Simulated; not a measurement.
**What each level gives and costs: Cs₂MgH₄ (P1, 7 atoms in the cell)**

Cell: a = 8.0167 Å, b = 8.0167 Å, c = 8.0167 Å, α = 148.89°, β = 148.89°, γ = 44.57°.

Program: an electronic-structure code, default PAW files made with PBE; each row names its functional.

Base settings: basis.ecutwfc = 420 eV; kpoints.mp_grid.grid = 3 3 5; hamiltonian.xc = hse06; hamiltonian.pseudopotentials = {kind: paw} (the program's default PAW files); scf.occupations.method = fixed.

Differences are taken from HSE06, a reference of convenience: it is no measurement, and no ranking of the functionals follows.

Core times come from one kind of shared machine and are given to one figure; runs under 30 s give none.

The starting cell comes from a database of computed structures (which also holds hypothetical and non-ambient phases and stackings), without a prior relaxation at this level. Its atoms were displaced at random from the sites of space group no. 139. The program's pressure includes its estimate of the finite-basis (Pulay) stress.

```csv
level,gap on the mesh less reference (eV),pressure less reference (GPa),largest difference in the force on any atom (eV/Å),core time / reference (rough)
PBEsol,-1.164,-0.90,0.058,–
PBE0,0.716,-0.02,0.003,1
HSE06,0.000,0.00,0.000,1
```

PBEsol ran in under 30 s, against roughly 300 s for HSE06.

Keys are those of the program.
